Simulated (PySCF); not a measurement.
Homolysis of single bonds, series CF3-X. Isolated molecules, 0 K electronic values unless said otherwise. One relaxed conformer stands for each flexible species; it need not be the lowest. Strings in code marks are SMILES.

Level of theory: PySCF with B3LYP-D3(BJ)/def2-TZVP. B3LYP has the VWN-RPA correlation part, as in Gaussian. 

```
species                                                   dipole moment (D)  highest occupied spin orbital (eV)
--------------------------------------------------------  -----------------  ----------------------------------
radical fragment (`F[CH]F`)                                            1.37                               -6.66
radical fragment (`[F]`)                                               0.00                              -12.17
radical fragment (`F[C](F)Cl`)                                         0.40                               -7.13
whole molecule (`FC(F)(F)I`)                                           0.87                                   –
radical fragment (`[I]`)                                               0.00                               -7.63
radical fragment (`F[C](F)[SiH3]`)                                     1.52                               -6.00
radical fragment (`[BH2]`)                                             0.49                               -5.87
whole molecule (`F[C](F)(F)[GeH3]`)                                    2.28                                   –
radical fragment (`[GeH3][C](F)F`)                                     1.76                               -6.02
radical fragment (`[GeH3]`)                                            0.11                               -6.05
radical fragment (`F[C](F)[AlH2]` (F–C–Al–H torsion 0°))                  –                               -6.04
radical fragment (`[AlH2]`)                                            0.50                               -5.38
```
